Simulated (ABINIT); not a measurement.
Predicting one run from its neighbours: the energy against the cutoff, CsCl (P4mm, 2 atoms in the cell)

```yaml
crystal:
  lattice:
    - [4.14060, 0.00000, 0.00000]
    - [0.00000, 4.14060, 0.00000]
    - [0.00000, 0.00000, 4.14060]
  atoms:
    - { symbol: Cs, position: [0.00000, 0.00000, 0.01208] }
    - { symbol: Cl, position: [0.50000, 0.50000, 0.50000] }
```

Level of theory: PBE, norm-conserving pseudopotentials (PseudoDojo nc-sr-05 PBE standard) (plane waves; ABINIT).

Base settings: pseudos = [Cs.upf, Cl.upf]; ecut = 29 Ha; ixc = 11; occopt = 3; tsmear = 0.02 eV; ngkpt = 2 2 2; nshiftk = 1; shiftk = 0 0 0; potentials = PseudoDojo nc-sr-05 PBE standard; nband = 13.

The last step of the ladder, which sets the zero, is ecut = 70 Ha.

The starting cell has typed, rounded lattice constants, without a prior relaxation at this level. Its lattice was rescaled by up to half a per cent. One atom was moved a little off its site on purpose. The mesh is very coarse (it stands for a supercell whose shortest vector is 8 Å): a converged loop gives no converged values here.

An empirical form for the window shown: the miss falls exponentially with the largest wave vector, which goes as √cutoff: ln(ΔF) = a + b·√cutoff.

| ecut | √cutoff (√Ha) | F less the last step's (meV/atom) | ln of it |
|---|---|---|---|
| 12 Ha | 3.464 | 409.99 | 6.016 |
| 13 Ha | 3.606 | 254.85 | 5.541 |
| 14 Ha | 3.742 | ? | ? |
| 16 Ha | 4.000 | 74.44 | 4.310 |
| 17 Ha | 4.123 | 49.75 | 3.907 |

**Question.** Fit the line to the 4 rows given and predict the withheld one.

**Answer.** Means: x̄ = 3.7983, ȳ = 4.9435. Σ(x − x̄)(y − ȳ) = -0.9378 and Σ(x − x̄)² = 0.2948, so b = -3.180 and a = ȳ − b·x̄ = 17.022; ΔF halves for each 0.22 in √cutoff. The largest residual of the fitted rows is 0.014. At x = 3.742 the line gives 5.122, that is 168 meV/atom. The run gave 167.45 meV/atom, a miss of 0.55 meV/atom (0 %). The table is a window of a longer ladder. The rows were chosen because the form fits them, the withheld one included, so this shows the method and is no test of the form.

Left out of this page: 10 runs of the series outside the window shown, repeating another row's setting, or not comparable.
